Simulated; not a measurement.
One thermal frame of LaB6 (CaB6 type), cell La8B48, with the crystal as the starting point [in the run: it stayed crystalline; mean temperature 2771 K (target 2740 K); density 4.35 g/cm³, volume +8 % from the start crystal's; mean pressure 1.0 GPa against a target of 0], 2740 K, computed (plane waves, PAW) at several levels on the same positions and k-sampling (one point, (1/4, 1/4, 1/4)); no spin polarisation or spin-orbit coupling.

The frame comes from MD with PBE. The base level is PBE (cutoff 420 eV), whose static pressure on this k-sampling is -3.6 GPa. On the run's last frame a denser k-mesh moved the forces by 0.060 eV/Å rms, the static pressure by 0.04 GPa and the free energy by 3 meV/atom, which is about how far such values are converged. That check is the base level's. Differences between levels on one k-sampling err less than the absolute values. Cutoffs of the other levels: 500 eV for r2SCAN, the files' default (420 eV for most) otherwise. Volume per atom 11.11 Å³.

```tsv
level	static pressure less the base's (GPa)	rms force change from the base (eV/Å)	cost
PBE	0	0	(base)
r2SCAN	-0.4	0.09	(not compared)
```

The program is an electronic-structure code.
